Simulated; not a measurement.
# LiSnBr3 in Imma, a phase reached by a soft mode: a soft mode frozen in

Aim: this structure of LiSnBr3 in Imma, a phase reached by a soft mode is to be tested for unstable modes, and one is followed downhill.

Program: an electronic-structure code. Level of theory: DFT PBEsol, scalar-relativistic, plane waves, PAW; PAW set soft_1. Results are calculated unless marked as measured.

The structure was built from a prototype and need not be the compound's stable phase.

In doubt: the program warns that the response may not be converged on this k-mesh (step 2), which bears on the force constants and all frequencies.

**1. Set-up**

The structure is orthorhombic, space group Imma (No. 74). The conventional cell has a = 7.526 Å, b = 11.301 Å, c = 8.416 Å, α = 90.00°, β = 90.00°, γ = 90.00°. Nearest to Li lie 5 Br at 2.66 to 2.69 Å. Nearest to Sn lie 6 Br at 2.90 to 2.96 Å. Nearest to Br lie 2 Li at 2.69 Å and 2 Sn at 2.96 Å. Nearest to Br lie 1 Li at 2.66 Å and 2 Sn at 2.90 Å. Farther neighbours and most contacts between anions are not listed.

**2. Zone-centre response**

This phase was reached earlier by freezing in an unstable mode of a structure of higher symmetry and relaxing. Its zone-centre modes can show that it is still unstable.

Input file input.yaml:

```yaml
crystal:
  lattice:
    - [-3.7628911195, 5.6507495882, 4.2082358294]
    - [3.7628911195, -5.6507495882, 4.2082358294]
    - [3.7628911195, 5.6507495882, -4.2082358294]
  atoms:
    - { symbol: Li, position: [0.4890574994, 0.7390574994, 0.75] }
    - { symbol: Li, position: [0.5109425006, 0.2609425006, 0.25] }
    - { symbol: Sn, position: [0.0, 0.5, 0.5] }
    - { symbol: Sn, position: [0.5, 0.5, 0.0] }
    - { symbol: Br, position: [0.6704959575, 0.5, 0.6704959575] }
    - { symbol: Br, position: [0.3295040425, 0.5, 0.3295040425] }
    - { symbol: Br, position: [0.3295040425, 0.0, 0.8295040425] }
    - { symbol: Br, position: [0.6704959575, 0.0, 0.1704959575] }
    - { symbol: Br, position: [0.8271248788, 0.5771248788, 0.25] }
    - { symbol: Br, position: [0.1728751212, 0.4228751212, 0.75] }
kpoints:
  mp_grid: { grid: [4, 4, 4] }
hamiltonian:
  xc: pbesol
  pseudopotentials: { kind: paw, paw: { folder: soft_1 }, xc_functional: pbe }
scf:
  occupations: { method: fixed }
output:
  eigenvalues: true
phonons:
  method: dfpt
  dielectric: true
  rigid_motions: translations
```

Run with:

```sh
> dft run input.yaml --threads 4 --pin off --max-ram 16384MiB --backend cpu --events-out ev --progress --plain --runs-dir out
```

Numbers of over 12 decimals in the logs are rounded to 6 here.

What it wrote:

```text
Engine: dft, aarch64-unknown-linux-gnu
Pseudopotentials: kind: paw
Pseudopotential: Li, paw, valence charge 3, recommended cutoff 420 eV (normal), soft_1/Li.paw
Pseudopotential: Sn, paw, valence charge 14, recommended cutoff 420 eV (normal), soft_1/Sn.paw
Pseudopotential: Br, paw, valence charge 7, recommended cutoff 420 eV (normal), soft_1/Br.paw
Functional definition: PBEsol
  exchange = pbesol_x
  correlation = pbesol_c
Crystal: 10 atoms, lattice volume = 357.921 Å³
Basis set: ecut = 420 eV, 6973 PW (Γ), exchange–correlation on 108×108×108 points (8 copies of the dense FFT grid, shifted against one another)
Bands: 48, of which v1, the nominal top of the filled ones, is band 38 counted from 1 (37 counted from 0)
Symmetry: 8 space group operations
k-points: 36 of 64 (irreducible under 1 space group operation, time reversal used)
Non-local potential: Li, projectors of the file, l = 0: 3, l = 1: 2, l = 2: 1
Non-local potential: Sn, projectors of the file, l = 0: 2, l = 1: 2, l = 2: 2, l = 3: 1
Non-local potential: Br, projectors of the file, l = 0: 2, l = 1: 2, l = 2: 2
PAW form: soft (Blöchl's): semilocal exchange-correlation on the pseudo side does not see the compensation charge
PAW frozen core: Sn, regenerated for the run's functional, and the local potential with it (the file was generated under x = pbe(κ = 0.804, μ = 0.219515), c = pbe(β = 0.066725))
PAW frozen core: Br, regenerated for the run's functional, and the local potential with it (the file was generated under x = pbe(κ = 0.804, μ = 0.219515), c = pbe(β = 0.066725))
PAW one-centre angular grid: Li, 110 points (default); XC on 64 Gauss nodes
PAW one-centre angular grid: Sn, 590 points (default); XC on 64 Gauss nodes
PAW one-centre angular grid: Br, 110 points (default); XC on 64 Gauss nodes
Initial density: superposition of atomic densities (chi_scale 0.1, normalization cell, long waves kept (reshape's long-wave potential 0.05 eV rms))
Initial wavefunctions: pseudopotential atomic-orbital guess
Functional: x = pbesol(κ = 0.804, μ = 0.123457), c = pbesol(β = 0.046)
SCF iter   1: F=—  HF=-28735.861840 eV  |F-HF|=—  |Δ(HF+E_count)|=         —  Δρ=2.39e-2  dr2=3.48e0  ethr=3.10e-3  ⟨swp⟩=5.0  Hψ=6506  notcnv=0  defer=248
preconditioner: auto → Resta (q_TF=auto, 2.107 Å⁻¹)  ε∞=3.2  [insulator: Δε(μ)=1.006 eV  Ē_g=9.608 eV  n_scr=58 (ndim 8)  ℏωp=14.2 eV  f_vac=0.181  ε∞_Penn≈3.2]
SCF iter   2: F=—  HF=-28734.750208 eV  |F-HF|=—  |Δ(HF+E_count)|=    1.11e0  Δρ=9.56e-3  dr2=5.91e-1  ethr=3.10e-3  ⟨swp⟩=3.0  Hψ=3532  notcnv=0  defer=276
SCF iter   3: F=—  HF=-28734.579986 eV  |F-HF|=—  |Δ(HF+E_count)|=   1.70e-1  Δρ=2.65e-3  dr2=5.46e-2  ethr=7.78e-4  ⟨swp⟩=2.1  Hψ=2433  notcnv=0  defer=284
SCF iter   4: F=—  HF=-28734.583360 eV  |F-HF|=—  |Δ(HF+E_count)|=   3.37e-3  Δρ=5.85e-4  dr2=3.79e-3  ethr=7.18e-5  ⟨swp⟩=2.4  Hψ=2571  notcnv=0  defer=288
SCF iter   5: F=—  HF=-28734.588699 eV  |F-HF|=—  |Δ(HF+E_count)|=   5.34e-3  Δρ=2.51e-4  dr2=5.15e-4  ethr=4.99e-6  ⟨swp⟩=2.0  Hψ=2377  notcnv=0  defer=288
SCF iter   6: F=—  HF=-28734.589964 eV  |F-HF|=—  |Δ(HF+E_count)|=   1.27e-3  Δρ=6.03e-5  dr2=3.09e-5  ethr=6.77e-7  ⟨swp⟩=2.6  Hψ=2945  notcnv=0  defer=288
SCF iter   7: F=—  HF=-28734.590085 eV  |F-HF|=—  |Δ(HF+E_count)|=   1.20e-4  Δρ=2.13e-5  dr2=3.01e-6  ethr=4.07e-8  ⟨swp⟩=3.0  Hψ=3395  notcnv=0  defer=233
SCF iter   8: F=—  HF=-28734.590189 eV  |F-HF|=—  |Δ(HF+E_count)|=   1.04e-4  Δρ=5.46e-6  dr2=1.61e-7  ethr=3.96e-9  ⟨swp⟩=2.0  Hψ=3019  notcnv=0  defer=186
SCF iter   9: F=—  HF=-28734.590189 eV  |F-HF|=—  |Δ(HF+E_count)|=   4.50e-7  Δρ=1.26e-6  dr2=1.01e-8  ethr=2.12e-10  ⟨swp⟩=2.0  Hψ=2888  notcnv=0  defer=188
SCF iter  10: F=—  HF=-28734.590189 eV  |F-HF|=—  |Δ(HF+E_count)|=   2.74e-8  Δρ=5.31e-7  dr2=1.29e-9  ethr=1.33e-11  ⟨swp⟩=2.6  Hψ=3082  notcnv=0  defer=189
SCF iter  11: F=—  HF=-28734.590189 eV  |F-HF|=—  |Δ(HF+E_count)|=   1.30e-9  Δρ=1.50e-7  dr2=1.29e-10  ethr=1.69e-12  ⟨swp⟩=2.0  Hψ=2888  notcnv=0  defer=189
SCF iter  12: F=-28734.590189 eV  HF=-28734.590189 eV  |F-HF|=4.73e-11  |Δ(HF+E_count)|=  1.06e-10  Δρ=4.49e-8  dr2=1.24e-11  ethr=1.00e-12  ⟨swp⟩=20.2  Hψ=12250  notcnv=0
SCF 1 converged in 12 iterations: F = -28734.590189 eV  dr2 = 1.24e-11
  greatest PAW one-centre occupation: 0.999 electrons in one spin orbital (limit 2), on the Li atom at site 1 (counted from 0), in its partial waves of l = 0
NSCF: frozen V_eff on 4 k-points
DFPT response loops at Γ: preconditioner auto → none (the input reference at scf.mixing.eps_inf says where Resta's filter doesn't serve); β = 0.50; Broyden in place of MSR1
── the response to a field inside a basis, on 8×10×8 k-points: an SCF that follows is theirs, and a resumed run solves both again ──
Bands: 39, of which v1, the nominal top of the filled ones, is band 38 counted from 1 (37 counted from 0)
k-points: 320 of 640 (irreducible under 2 space group operations)
Initial density: handed on by an earlier stage of this run
Initial wavefunctions: pseudopotential atomic-orbital guess (no wavefunctions were taken with the density)
Eigensolver: Dense (320 Hₖ)
SCF iter   1: F=—  HF=-28734.454991 eV  |F-HF|=—  |Δ(HF+E_count)|=         —  Δρ=1.91e-4  dr2=7.18e-5  ethr=1.00e-1
preconditioner: auto → Resta (q_TF=auto, 2.107 Å⁻¹)  ε∞=4.4  [insulator: Δε(μ)=1.292 eV  Ē_g=7.730 eV  n_scr=58 (ndim 8)  ℏωp=14.2 eV  f_vac=0.226  ε∞_Penn≈4.4]
SCF iter   2: F=—  HF=-28734.455029 eV  |F-HF|=—  |Δ(HF+E_count)|=   3.79e-5  Δρ=1.07e-4  dr2=2.37e-5  ethr=9.45e-8
SCF iter   3: F=—  HF=-28734.455050 eV  |F-HF|=—  |Δ(HF+E_count)|=   2.10e-5  Δρ=1.33e-5  dr2=1.19e-6  ethr=3.12e-8
SCF iter   4: F=—  HF=-28734.455051 eV  |F-HF|=—  |Δ(HF+E_count)|=   6.42e-7  Δρ=4.33e-6  dr2=1.84e-7  ethr=1.57e-9
SCF iter   5: F=-28734.455051 eV  HF=-28734.455051 eV  |F-HF|=2.73e-8  |Δ(HF+E_count)|=   2.28e-7  Δρ=1.05e-6  dr2=1.45e-8  ethr=2.42e-10
SCF 1 converged in 5 iterations: F = -28734.455051 eV  dr2 = 1.45e-8
DFPT response loops at Γ: mixed as the last ones told, above
WARN: field response: ε∞ stands inside a basis, on 8×10×8 points; the force constants stand on the 4×4×4 k-mesh, whose period is 10.65 times the interband length at k = (0.0000, 0.0000, 0.0000), direct gap 1.224 eV, under 14: take them and everything formed from them as unconverged, and compare with a denser kpoints.mp_grid
SCF converged after 12 iterations
Free energy (F): -28734.590189 eV
Harris-Foulkes:  -28734.590189 eV  (|F-HF|=4.73e-11)
Internal energy: -28734.590189 eV  (E = F + TS)
E sigma→0 (E₀):  -28734.590189 eV
Fermi energy:    2.241830 eV
--- Per-component energies (eV) ---
  E_band       = -748.376535
  E_kinetic    = 1153.343342
  E_local      = -5756.817989  (includes V_loc(G=0)·N_el)
  E_nonlocal   = 567.252762
  E_hartree    = 2414.863319
  E_xc         = -1435.677898
  E_vxc        = -836.166458  (∫ρ·V_xc dr)
  E_paw        = -22246.765615  (= ΣΔE_a)
  E_vpaw       = -705.715948  (= ΣTr[D̂ρ^β])
  E_aug_tail   = 0.001085  (compensation charges beyond the density's cutoff)
  E_ewald      = -3431.912501
  E_core_change = 1.123304  (= ΣΔE_core)
  E_smearing   = -0.000000  (= −TS)
  E_closure    = -0.000000  (closes the sum)
  Σ components = -28734.590189   (vs F -28734.590189, Δ=0.00e0)
--- Band table (eV; the first three rows and the last of 36) ---
  k-point 0: bands = [... 34 lower, 0.3094, 0.4174, 0.5177, 2.2418, 3.4663, 3.6795, 3.8388, 5.8770, ... 6 higher]
  k-point 1: bands = [... 34 lower, 0.2158, 0.2488, 0.5825, 1.6680, 4.1398, 4.1661, 4.3875, 5.6082, ... 6 higher]
  k-point 2: bands = [... 34 lower, 0.2201, 0.2201, 0.9317, 0.9317, 4.9225, 4.9225, 5.2834, 5.2834, ... 6 higher]
  k-point 35: bands = [... 34 lower, 0.3872, 0.4323, 1.1964, 1.2350, 3.8789, 4.0865, 4.2745, 5.9713, ... 6 higher]
--- Phonons (Γ-DFPT): 12 representative perturbations + reference, on 36 of 64 k-points (Σ response iterations 45) ---
  k mesh reduced under 1 symmetry operation, with k and −k counted as one. Each operation leaves every solved perturbation unchanged. A smaller set is not considered because the run solves the response to a homogeneous field
  ASR residual: 4.987e-5 → 0.000e0 eV/Å²; symmetrization residual: 1.915e-6 eV/Å²
  ASR residual per site (eV/Å²): 1.16e-5 1.16e-5 4.99e-5 4.99e-5 3.36e-5 3.36e-5 3.36e-5 3.36e-5 3.13e-5 3.13e-5
  Γ frequencies (cm⁻¹): -39.31 0.00 0.00 0.00 12.55 23.46 35.51 43.90 46.66 49.22 52.85 61.67 66.62 68.71 73.37 81.74 92.70 96.25 96.54 96.59 109.51 119.26 123.67 152.76 176.85 211.37 223.15 236.28 242.72 281.62
  ε∞ (high-frequency dielectric tensor):
        4.465135     0.000000     0.000000
        0.000000     6.444491     0.000000
        0.000000     0.000000     4.714474
  softest optical mode at Γ: -39.31 cm⁻¹; the repairs (sum rule, projections) moved no ω² at Γ by more than (1.65 cm⁻¹)²
  Born effective charges Z* (e; rows j = field, columns β = displacement):
    site 0:
         1.36453   -0.00000   -0.00000
        -0.00000    1.41141   -0.00000
         0.00000    0.00000    0.62018
    site 1:
         1.36453   -0.00000   -0.00000
        -0.00000    1.41141   -0.00000
         0.00000    0.00000    0.62018
    site 2:
         3.55175   -0.00000   -0.00000
        -0.00000    5.37522    0.03920
         0.00000    2.01878    4.21008
    site 3:
         3.55175   -0.00000   -0.00000
        -0.00000    5.37522   -0.03920
         0.00000   -2.01878    4.21008
    site 4:
        -2.23016    0.00000    1.67592
        -0.00000   -0.77393    0.00000
         1.65980    0.00000   -2.03398
    site 5:
        -2.23016   -0.00000    1.67592
         0.00000   -0.77393    0.00000
         1.65980    0.00000   -2.03398
    site 6:
        -2.23016    0.00000   -1.67592
        -0.00000   -0.77393    0.00000
        -1.65980    0.00000   -2.03398
    site 7:
        -2.23016   -0.00000   -1.67592
         0.00000   -0.77393   -0.00000
        -1.65980   -0.00000   -2.03398
    site 8:
        -0.45597   -0.00000   -0.00000
        -0.00000   -5.23876   -0.00000
         0.00000    0.00000   -0.76230
    site 9:
        -0.45597   -0.00000   -0.00000
        -0.00000   -5.23876   -0.00000
         0.00000    0.00000   -0.76230
  Z* charge neutrality: 9.626e-2 e pre-enforcement
  solved inside a basis spanned on kpoints, on 8×10×8 k-points: ε∞ is read to err by 4.1e-2, Z* by 4.6e-2 e (field_mesh: kpoints solves on kpoints); Z* is corrected for what the basis lacks
  optical modes at Γ without the LO–TO term, one row a degenerate level:
      ω (cm⁻¹)  modes    IR ((D/Å)²/amu)
        -39.31      1            22.2683
         12.55      1             0.3889
         23.46      1             0.0000
         35.51      1             0.0000
         43.90      1             1.3946
         46.66      1             0.0000
         49.22      1            12.3860
[...]
optical modes at Γ + LO–TO along q̂ = [1.0000, 0.0000, 0.0000]:
      ω (cm⁻¹)  modes    IR ((D/Å)²/amu)
[...]
optical modes at Γ + LO–TO along q̂ = [0.0000, 1.0000, 0.0000]:
      ω (cm⁻¹)  modes    IR ((D/Å)²/amu)
[...]
optical modes at Γ + LO–TO along q̂ = [0.0000, 0.0000, 1.0000]:
      ω (cm⁻¹)  modes    IR ((D/Å)²/amu)
[...]
96.54      1             4.5173
        107.78      1             0.1072
        119.26      1             0.0000
        123.67      1             0.0000
        152.76      1             0.0000
        152.89      1            11.4650
        176.85      1            14.3937
        211.37      1             0.0000
        235.99      1             7.2968
        236.28      1             0.0000
        242.72      1             0.0000
        281.62      1            10.2964
```

It took 8.9 min on 4 threads of Arm Neoverse V2, shared host; peak memory 5.4 GiB.

The column dr2 measures how far the density is from self-consistency, as an energy; F and HF (Harris–Foulkes) agree once it is small.

Numbers from this step:

| Quantity | Value |
| --- | --- |
| gap on the k-mesh | 1.224 eV |
| volume per atom | 35.79 Å³ |
| sum-rule residual before enforcement | 4.99e-5 eV/Å² |
| miss of the charge sum rule | 0.09626 e |
| estimated error of the dielectric tensor | 0.04118 |
| estimated error of the Born charges | 0.04614 e |
| point group | mmm |
| highest optical mode at the zone centre (no LO-TO term) | 281.6 cm⁻¹ |
| lowest optical zone-centre mode | -39.31 cm⁻¹ |
| mean high-frequency dielectric constant | 5.208 |
| largest Born charge (third of the trace) | 4.379 e |
| top of the zone-centre spectrum with the field | 305.1 cm⁻¹ |

Without the LO-TO term. Patterns of degenerate modes are one choice out of their space. The modes at Γ (shares of kinetic energy by element, %) (negative means imaginary):

| mode | frequency (cm⁻¹) | symmetry | Li % | Sn % | Br % |
| --- | --- | --- | --- | --- | --- |
| 1 | -39.3 | B2u | 0 | 14 | 86 |
| 2 | 0.0 | acoustic | 2 | 32 | 66 |
| 3 | 0.0 | acoustic | 2 | 32 | 66 |
| 4 | 0.0 | acoustic | 2 | 32 | 66 |
| 5 | 12.6 | B3u | 1 | 2 | 97 |
| 6 | 23.5 | B1g | 0 | 0 | 100 |
| 7 | 35.5 | B2g | 0 | 0 | 100 |
| 8 | 43.9 | B3u | 0 | 43 | 57 |
| 9 | 46.7 | Au | 0 | 1 | 99 |
| 10 | 49.2 | B1u | 0 | 72 | 28 |
| 11 | 52.9 | B2u | 1 | 68 | 31 |
| 12 | 61.7 | B3g | 1 | 0 | 99 |
| 13 | 66.6 | Ag | 2 | 0 | 98 |
| 14 | 68.7 | B1u | 0 | 8 | 92 |
| 15 | 73.4 | B3u | 0 | 23 | 76 |
| 16 | 81.7 | B2g | 1 | 0 | 99 |
| 17 | 92.7 | Ag | 2 | 0 | 98 |
| 18 | 96.2 | Au | 0 | 99 | 1 |
| 19 | 96.5 | B2u | 5 | 78 | 17 |
| 20 | 96.6 | B1u | 3 | 21 | 76 |
| 21 | 109.5 | B1u | 7 | 59 | 33 |
| 22 | 119.3 | B1g | 0 | 0 | 100 |
| 23 | 123.7 | B3g | 1 | 0 | 99 |
| 24 | 152.8 | B3g | 1 | 0 | 99 |
| 25 | 176.8 | B3u | 96 | 0 | 4 |
| 26 | 211.4 | Ag | 96 | 0 | 4 |
| 27 | 223.2 | B1u | 88 | 8 | 4 |
| 28 | 236.3 | B3g | 98 | 0 | 2 |
| 29 | 242.7 | B2g | 99 | 0 | 1 |
| 30 | 281.6 | B2u | 91 | 8 | 1 |

Displacements in mode 1 (-39.3 cm⁻¹), the largest set to 1:
```
Li1  0.00 -0.23  0.00
Li2  0.00 -0.23  0.00
Sn3  0.00 -0.35 -0.04
Sn4  0.00 -0.35  0.04
Br5  0.00 -0.23  0.00
Br6  0.00 -0.23  0.00
Br7  0.00 -0.23  0.00
Br8  0.00 -0.23  0.00
Br9  0.00  1.00  0.00
Br10 0.00  1.00  0.00
```

Displacements in mode 19 (96.5 cm⁻¹), the largest set to 1:
```
Li1  0.00  1.00  0.00
Li2  0.00  1.00  0.00
Sn3  0.00  0.37  0.83
Sn4  0.00  0.37 -0.83
Br5  0.00 -0.36  0.00
Br6  0.00 -0.36  0.00
Br7  0.00 -0.36  0.00
Br8  0.00 -0.36  0.00
Br9  0.00  0.09  0.00
Br10 0.00  0.09  0.00
```

Before it was imposed, the acoustic sum rule was missed by 5.0e-5 eV/Å² and the charge sum rule by 0.096 e. The charge miss is large and points to the mesh or the basis. The lowest optical mode is imaginary, 39.3i cm⁻¹, so the energy falls along it.

The log warns of the k mesh: “the force constants stand on the 4×4×4 k-mesh, whose period is 10.65 times the interband length at k = (0.0000, 0.0000, 0.0000), direct gap 1.224 eV, under 14: take them and everything formed from them as unconverged”.

**3. The mode frozen in, largest atomic shift 0 Å**

The mode followed lies at Γ with frequency 39.3i cm⁻¹, the softest among the wavevectors solved. At small amplitude the distorted cell has space group no. 46 by a symmetry search on the positions. The undistorted cell that holds it gives the zero of energy on the same k mesh.

Edit input.yaml of step 2 so:

```diff
@@ -22,8 +22,6 @@
 scf:
-  occupations: { method: fixed }
+  occupations: { method: gaussian, width: 0.02 }
 output:
+  forces: true
+  stress: true
   eigenvalues: true
-phonons:
-  method: dfpt
-  dielectric: true
-  rigid_motions: translations
```

What it wrote:

```text
[...]
Crystal: 10 atoms, lattice volume = 357.921 Å³
Basis set: ecut = 420 eV, 6973 PW (Γ), exchange–correlation on 108×108×108 points (8 copies of the dense FFT grid, shifted against one another)
Bands: 48, of which v1, the nominal top of the filled ones, is band 38 counted from 1 (37 counted from 0)
Symmetry: 8 space group operations
[...]
k-points: 18 of 64
[...]
k-point 0: bands = [... 34 lower, 0.3094, 0.4174, 0.5177, 2.2418, 3.4663, 3.6795, 3.8388, 5.8770, ... 4 higher]
  k-point 1: bands = [... 34 lower, 0.2158, 0.2488, 0.5825, 1.6680, 4.1398, 4.1661, 4.3875, 5.6082, ... 4 higher]
  k-point 2: bands = [... 34 lower, 0.2201, 0.2201, 0.9317, 0.9317, 4.9225, 4.9225, 5.2834, 5.2834, ... 4 higher]
  k-point 17: bands = [... 34 lower, 0.3872, 0.4323, 1.1964, 1.2350, 3.8789, 4.0865, 4.2745, 5.9713, ... 4 higher]
[key lines of the parts left out:]
SCF converged after 9 iterations
Free energy (F): -28734.590189 eV
Fermi energy:    2.854072 eV
P = ⅓ Tr σ = -0.0042 GPa (-0.042 kbar)
```

Wall time 4.6 s (4 threads); peak memory 0.88 GiB.

This step gave:

```yaml
pressure: -0.004194 GPa
energy_from_the_undistorted_cell: 0 meV/atom
```

At this level the gap is 1.22 eV on the k-mesh of the self-consistent run, which can miss the band edges.

**4. The mode frozen in, largest atomic shift 0.08 Å**

The atoms are moved along the unstable eigenvector, the largest shift by 0.08 Å, with the cell fixed.

input.yaml, the sections that differ from step 3:

```yaml
crystal:
  lattice:
    - [-3.7628911195, 5.6507495882, 4.2082358294]
    - [3.7628911195, -5.6507495882, 4.2082358294]
    - [3.7628911195, 5.6507495882, -4.2082358294]
  atoms:
    - { symbol: Li, position: [0.4906591076, 0.7390574994, 0.7516016081] }
    - { symbol: Li, position: [0.5125441087, 0.2609425006, 0.2516016081] }
    - { symbol: Sn, position: [0.0028050677, 0.5003521267, 0.502452941] }
    - { symbol: Sn, position: [0.5021008143, 0.4996478733, 0.002452941] }
    - { symbol: Br, position: [0.6721436423, 0.5, 0.6721436423] }
    - { symbol: Br, position: [0.3311517272, 0.5, 0.3311517272] }
    - { symbol: Br, position: [0.3311517272, 0.0, 0.8311517272] }
    - { symbol: Br, position: [0.6721436423, 0.0, 0.1721436423] }
    - { symbol: Br, position: [0.8200461719, 0.5771248788, 0.2429212931] }
    - { symbol: Br, position: [0.1657964143, 0.4228751212, 0.7429212931] }
# kpoints, hamiltonian, scf, output: as in step 3
```

What it wrote:

```text
[...]
Crystal: 10 atoms, lattice volume = 357.921 Å³
Basis set: ecut = 420 eV, 6973 PW (Γ), exchange–correlation on 108×108×108 points (8 copies of the dense FFT grid, shifted against one another)
Bands: 48, of which v1, the nominal top of the filled ones, is band 38 counted from 1 (37 counted from 0)
Symmetry: 4 space group operations
[...]
k-point 0: bands = [... 34 lower, 0.2964, 0.4002, 0.5243, 2.2345, 3.4802, 3.7422, 3.8532, 5.8776, ... 4 higher]
  k-point 1: bands = [... 34 lower, 0.1984, 0.2420, 0.5775, 1.6759, 4.1627, 4.1780, 4.4224, 5.6157, ... 4 higher]
  k-point 2: bands = [... 34 lower, 0.2060, 0.2060, 0.9423, 0.9423, 4.9336, 4.9336, 5.3018, 5.3018, ... 4 higher]
  k-point 17: bands = [... 34 lower, 0.3925, 0.4288, 1.2099, 1.2123, 3.9322, 4.1026, 4.2863, 5.9802, ... 4 higher]
[key lines of the parts left out:]
SCF converged after 9 iterations
Free energy (F): -28734.592528 eV
Fermi energy:    2.857329 eV
P = ⅓ Tr σ = 0.0712 GPa (0.712 kbar)
```

Run time: 6.1 s. Hardware: 4 threads; peak memory 0.81 GiB; 23 s of CPU time.

Numbers from this step:

```yaml
pressure: 0.07125 GPa
gap_on_the_k_mesh: 1.246 eV
energy_from_the_undistorted_cell: -0.234 meV/atom
```

The energy, extrapolated to zero smearing, is -0.23 meV/atom against the undistorted cell.

The run ends at a pressure of 0.07 GPa, with forces up to 0.022 eV/Å.

[end of part 1 of 3]

[Logs are printed without paths, hosts, clocks, repeated set-up lines and the standing remarks that a program may print on its own settings, such as how far it seeks lower states.]

[Hosts, paths, dates, database ids (printed as entryN), source tags and the programs' standing remarks are cut or masked in the printed files.]
